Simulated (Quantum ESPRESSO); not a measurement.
```
CELL_PARAMETERS angstrom
      0.00000     4.70779     4.70779
      4.70779     0.00000     4.70779
      4.70779     4.70779     0.00000
ATOMIC_POSITIONS crystal
  Rb 0.25000 0.25000 0.25000
  Rb 0.75000 0.75000 0.75000
  Rb 0.50000 0.50000 0.50000
  Lu 0.00000 0.00000 0.00000
  F  0.77799 0.22201 0.22201
  F  0.22201 0.77799 0.77799
  F  0.22201 0.77799 0.22201
  F  0.77799 0.22201 0.77799
  F  0.22201 0.22201 0.77799
  F  0.77799 0.77799 0.22201
```
Geometry: a computed entry of the Materials Project; it was not checked against measured cells. It is Rb3LuF6 in Fm-3m; whether this form has been observed was not checked. Stability against distortions was not tested. Forces on the atoms reach 1.35 eV/Å at this level. The run has no spin polarisation.

A lattice sum over point charges, one formal value an element (Rb +1, Lu +3, F -1), with no Sternheimer factor, costs far less than a self-consistent run. Taken along the main axis of each site's self-consistent tensor, it gives:

```csv
site,"V along that axis, point charges (a.u.)"
"F (atoms 5, 6, 7, 8, 9, 10)",0.083
```

Task: How do the values of the PAW reconstruction of the field gradient on a scalar-relativistic PBE ground state (a modified build of Quantum ESPRESSO, JTH datasets) compare?

Result: 
```tsv
site	Vzz, PAW (a.u.)	PAW over point charges
F	-0.026	-0.3
```
Along that axis the sign differs on F.  Cores are frozen. Against all-electron runs on small test molecules, this scheme's |Vzz| missed by −6 to +4 % (−29 % in KF) on F.
